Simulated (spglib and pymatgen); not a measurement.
```
Ce4Ni3Pt
1.0
    3.70713     0.00000     0.00000
    0.00000     4.29141     0.00000
    0.00000     0.00000    10.64548
Ce Ni Pt
4 3 1
Direct
  0.50000   0.50000   0.37410
  0.00000   0.50000   0.85540
  0.00000   0.00000   0.13760
  0.50000   0.00000   0.63770
  0.00000   0.50000   0.57940
  0.00000   0.00000   0.42070
  0.50000   0.00000   0.90820
  0.50000   0.50000   0.08700
```

Task: Give the reciprocal lattice vectors (with 2π) and the volume of the Brillouin zone.

Result: rows in 1/Å:
```
1.6949  0.0000  0.0000
0.0000  1.4641  0.0000
0.0000  0.0000  0.5902
```

Zone volume 1.465 Å⁻³.

Task: Reduce the Γ-centred 6×5×2 Monkhorst–Pack mesh by symmetry and time reversal: how many points are left?

Result: 24 of 60.

Coordinates from mp-1226998 of the Materials Project (computed, not measured). By spglib and pymatgen, symprec 0.01 Å.
